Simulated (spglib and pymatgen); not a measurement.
Rb₃PbCl₅: a form to analyse

Given:

```
Rb3PbCl5
1.0
    8.73026     0.00000     0.00000
    0.00000    15.83935     0.00000
    0.00000     0.00000     8.34610
Rb Pb Cl
12 4 20
Direct
  0.26233   0.04609   0.96721
  0.73767   0.95391   0.03279
  0.23767   0.95391   0.46721
  0.76233   0.04609   0.53279
  0.76233   0.45391   0.53279
  0.23767   0.54609   0.46721
  0.73767   0.54609   0.03279
  0.26233   0.45391   0.96721
  0.08043   0.75000   0.13664
  0.91957   0.25000   0.86336
  0.41957   0.25000   0.63664
  0.58043   0.75000   0.36336
  0.93310   0.75000   0.64223
  0.06690   0.25000   0.35777
  0.56690   0.25000   0.14223
  0.43310   0.75000   0.85777
  0.39079   0.87477   0.12813
  0.60921   0.12523   0.87187
  0.10921   0.12523   0.62813
  0.89079   0.87477   0.37187
  0.89079   0.62523   0.37187
  0.10921   0.37477   0.62813
  0.60921   0.37477   0.87187
  0.39079   0.62523   0.12813
  0.95189   0.11337   0.17657
  0.04811   0.88663   0.82343
  0.54811   0.88663   0.67657
  0.45189   0.11337   0.32343
  0.45189   0.38663   0.32343
  0.54811   0.61337   0.67657
  0.04811   0.61337   0.82343
  0.95189   0.38663   0.17657
  0.27613   0.25000   0.02219
  0.72387   0.75000   0.97781
  0.22387   0.75000   0.52219
  0.77613   0.25000   0.47781
```

Find the space group, the conventional cell and the occupied Wyckoff positions.

Orthorhombic, point group mmm, Pearson symbol oP36; the primitive cell holds 36 atoms. Sites, in one of the equivalent choices of origin:

Space group Pnma (No. 62); a = 8.730 Å, b = 15.839 Å, c = 8.346 Å, α = β = γ = 90.00°

```tsv
atom	site	symmetry	x	y	z
Rb	8d	1	0.2377	0.5461	0.4672
Rb	4c	.m.	0.0804	0.7500	0.1366
Pb	4c	.m.	0.0669	0.2500	0.3578
Cl	8d	1	0.1092	0.1252	0.6281
Cl	8d	1	0.4519	0.1134	0.3234
Cl	4c	.m.	0.2761	0.2500	0.0222
```

The structure is the DFT-relaxed one (GGA, GGA+U or r2SCAN) of Materials Project entry mp-29883. Analysis: spglib and pymatgen, 0.01 Å.
